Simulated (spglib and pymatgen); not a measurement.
# RbCa(FeAs)4 in P4/mmm

Space group P4/mmm (No. 123); a = b = 3.9391 Å, c = 12.2564 Å, α = β = γ = 90.00°

```
atom  site  symmetry       x       y       z
----  ----  --------  ------  ------  ------
Rb      1d     4/mmm  0.5000  0.5000  0.5000
Ca      1a     4/mmm  0.0000  0.0000  0.0000
Fe      4i      2mm.  0.0000  0.5000  0.2200
As      2g       4mm  0.0000  0.0000  0.3215
As      2h       4mm  0.5000  0.5000  0.1237
```

Generate every atomic position in the conventional cell.

10 atoms, in fractional coordinates:

```
atom       x       y       z
----  ------  ------  ------
Rb    0.5000  0.5000  0.5000
Ca    0.0000  0.0000  0.0000
Fe    0.0000  0.5000  0.2200
Fe    0.0000  0.5000  0.7800
Fe    0.5000  0.0000  0.2200
Fe    0.5000  0.0000  0.7800
As    0.0000  0.0000  0.3215
As    0.0000  0.0000  0.6785
As    0.5000  0.5000  0.1237
As    0.5000  0.5000  0.8763
```

Coordinates from mp-1078332 of the Materials Project (computed, not measured). By spglib and pymatgen, symprec 0.01 Å.
